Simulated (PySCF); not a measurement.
Ligand exchange on a metal centre used in film growth or etching (Mo Cl-CH3). All species are isolated molecules in the gas phase. One relaxed conformer stands for each flexible species; it need not be the lowest. In the def2 sets, heavy atoms carry core potentials. All members: neutral, multiplicity 1. Level: TPSSh-D3(BJ)/def2-TZVP // PBE-D3(BJ)/def2-SVP (PySCF), beside PBE-D3(BJ)/def2-TZVP // PBE-D3(BJ)/def2-SVP (PySCF) at the same geometries. 

| species | HOMO–LUMO gap, PBE (eV) | HOMO–LUMO gap, TPSSh-D3(BJ) (eV) |
|---|---|---|
| [Mo(Cl)2(CH3)4] | 1.35 | 2.30 |
| [Mo(Cl)4(CH3)2] | 1.50 | 2.35 |
| [Mo(Cl)6] | 1.55 | 2.27 |
| [Mo(Cl)3(CH3)3] | 1.60 | 2.51 |
| [Mo(Cl)(CH3)5] | 2.47 | withheld |
| [Mo(CH3)6] | 2.83 | 3.78 |

Task: Fit y = a + b·x, y being the HOMO–LUMO gap at the first level, to the 5 complete rows by least squares, with x = the PBE value in eV. Give a, b and the rms residual, and predict the withheld value.

Result: Means of the 5 rows: x̄ = 1.766, ȳ = 2.642 eV. Σ(x − x̄)² = 1.4501 and Σ(x − x̄)(y − ȳ) = 1.533, so b = 1.057 and a = ȳ − b·x̄ = 0.775 eV. The rms residual is 0.080 eV. At x = 2.47 the line gives 3.39 eV. The run for [Mo(Cl)(CH3)5] gave 3.44 eV, so the line is off by 0.05 eV, within twice the rms residual.

Codes: PySCF.
